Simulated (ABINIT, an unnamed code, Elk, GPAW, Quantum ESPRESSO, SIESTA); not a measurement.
SrCaI₄ (P1, 6 atoms in the cell) computed with different codes at matched settings

Self-consistent single point.

```yaml
crystal:
  lattice:
    - [7.28074, 0.00000, 0.00000]
    - [0.00000, 4.66211, 0.00000]
    - [-0.03196, 0.00000, 8.10929]
  atoms:
    - { symbol: Sr, position: [0.00132, 0.00308, 0.99831] }
    - { symbol: Ca, position: [0.00124, 0.50009, 0.49820] }
    - { symbol: I, position: [0.23815, 0.99865, 0.34718] }
    - { symbol: I, position: [0.76100, 0.00304, 0.65275] }
    - { symbol: I, position: [0.24960, 0.50046, 0.82449] }
    - { symbol: I, position: [0.74868, 0.49467, 0.17907] }
```

Shared settings, as the unnamed code writes them: kpoints.mp_grid.grid = 2 2 2; scf.occupations.method = fixed. Potentials and cutoffs stand in the table.

```tsv
code	model	pressure (GPa)	largest force (eV/Å)	gap on the mesh (eV)	cutoff
Quantum ESPRESSO	PBEsol, PseudoDojo standard norm-conserving (PBESOL) pseudopotentials	-0.72	0.272	3.607	70 Ry
ABINIT	PBEsol, norm-conserving pseudopotentials (PseudoDojo nc-sr-04 PBEsol standard)	-0.72	0.272	3.607	70 Ry
SIESTA	GGA PBEsol, numerical atomic orbitals DZP, PseudoDojo PBEsol standard norm-conserving potentials (rewritten from UPF to PSML)	-0.36	0.336	4.143	grid 300 Ry
Elk	PBEsol, all-electron FP-LAPW, Elk's shipped species files, default APW+lo basis	–	–	3.684	rgkmax 7
unnamed code	PBEsol, PAW files made with PBE	-0.71	0.270	3.608	default
GPAW	PBEsol, GPAW PAW datasets PBEsol (made by gpaw-setup)	-0.62	0.255	3.618	600 eV
```

Size of the force on each atom (eV/Å): Sizes of forces hide their directions.

```csv
code,Sr1,Ca2,I3,I4,I5,I6
Quantum ESPRESSO,0.110,0.063,0.127,0.180,0.206,0.272
ABINIT,0.110,0.063,0.127,0.180,0.206,0.272
SIESTA,0.184,0.111,0.336,0.245,0.190,0.140
unnamed code,0.110,0.063,0.126,0.178,0.205,0.270
GPAW,0.113,0.064,0.109,0.162,0.189,0.255
```

A dash marks a value that a program does not give, or that is left out as unsure.

Gaps are read on the mesh.

On the unnamed code's run: spin-orbit coupling is off.

The spread over the programs that give each value: pressure within 0.36 GPa; largest force within 0.081 eV/Å; gap on the mesh within 0.536 eV.

SIESTA uses small atom-centred bases, whose incompleteness enters pressures, forces and empty levels differently from a plane-wave cutoff. Elk treats all electrons, but the usual bases taken here (sphere radii, linearisation, local orbitals, empty states) were not tested for convergence, so the values are no reference for the others. The unnamed code's pressure is given at a fixed set of plane waves, as the other plane-wave codes print theirs. In the gap, SIESTA (by 0.535) lies more than 0.12 eV from the median of the plane-wave programs. In the force vectors, SIESTA (by 0.451) lies more than 0.08 eV/Å from the median of the plane-wave programs.

On the base mesh (2 3 2) the same programs gave: the unnamed code pressure -0.90 GPa, gap on the mesh 3.652 eV; Quantum ESPRESSO pressure -0.91 GPa, gap on the mesh 3.650 eV; ABINIT pressure -0.91 GPa, gap on the mesh 3.650 eV; GPAW pressure -0.81 GPa, gap on the mesh 3.661 eV; Elk gap on the mesh 3.721 eV; SIESTA pressure -0.60 GPa, gap on the mesh 4.154 eV.

The starting cell comes from a database of computed structures (which also holds hypothetical and non-ambient phases and stackings), without a prior relaxation at this level. Its atoms were displaced at random from the sites of space group no. 10.

Left out of this page: CP2K (on another mesh).

Keys are those of the unnamed code.
